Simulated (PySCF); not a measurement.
Gas-phase reaction: 3 C₄H₈ (cis-2-butene) → 4 C₃H₆ (cyclic)

Computed with PySCF (xtb for GFN2) and rigid-rotor harmonic-oscillator thermochemistry at 1 bar. Table values come from the NASA 1993 polynomials. S°(298 K) at PBE0/def2-TZVP differs from the NASA 1993 table for C₄H₈ (cis-2-butene) (-6 J/mol/K); whether the harmonic model or the table's entry is off was not settled. † marks an energy on the PBE0/def2-TZVP geometry and frequencies; other levels use their own. MP2 and CCSD(T) freeze the core. All species are closed-shell singlets. B3LYP is the form with VWN-RPA correlation. MP2 isn't extrapolated to the basis-set limit; its ΔH°(298 K) is 196.1 kJ in def2-SVP and 202.2 kJ in def2-TZVPP. CCSD(T) isn't extrapolated to the basis-set limit. The harmonic model lacks anharmonicity and excited electronic states, which grow with temperature; levels with a mode under 35 cm⁻¹ are left out. Internal rotation in C₄H₈ (cis-2-butene) is treated as a harmonic vibration of one conformer, which makes the entropy rough. The table's entry may be an old estimate for C₄H₈ (cis-2-butene) (not checked at source).

ΔH° and ΔS° at 298 K: table 235 kJ, 46 J/K; B3LYP/def2-TZVP† 241 kJ, 60 J/K; CCSD(T)/def2-SVP† 228 kJ, 60 J/K; GFN2-xTB 98 kJ, 33 J/K; MP2/def2-SVP† 196 kJ, 60 J/K.

### Question
With the heat capacities included, give log10 K at 800, 1400, 1600, 1800, 2000 K for each.

### Answer
| T (K) | table | B3LYP/def2-TZVP† | CCSD(T)/def2-SVP† | GFN2-xTB | MP2/def2-SVP† |
|---|---|---|---|---|---|
| 800 | -13.0 | -13.0 | -12.2 | -5.2 | -10.1 |
| 1400 | -6.3 | -6.7 | -6.2 | -2.9 | -5.0 |
| 1600 | -5.2 | -5.6 | -5.2 | -2.5 | -4.2 |
| 1800 | -4.3 | -4.8 | -4.5 | -2.3 | -3.5 |
| 2000 | -3.6 | -4.2 | -3.9 | -2.1 | -3.0 |
Ten kJ in ΔG° is worth 0.65 decades in K at 800 K and 0.26 at 2000 K. Holding ΔH° and ΔS° at their 298 K values would give -3.7 (table), -3.1 (B3LYP/def2-TZVP†), -2.8 (CCSD(T)/def2-SVP†) at 2000 K.
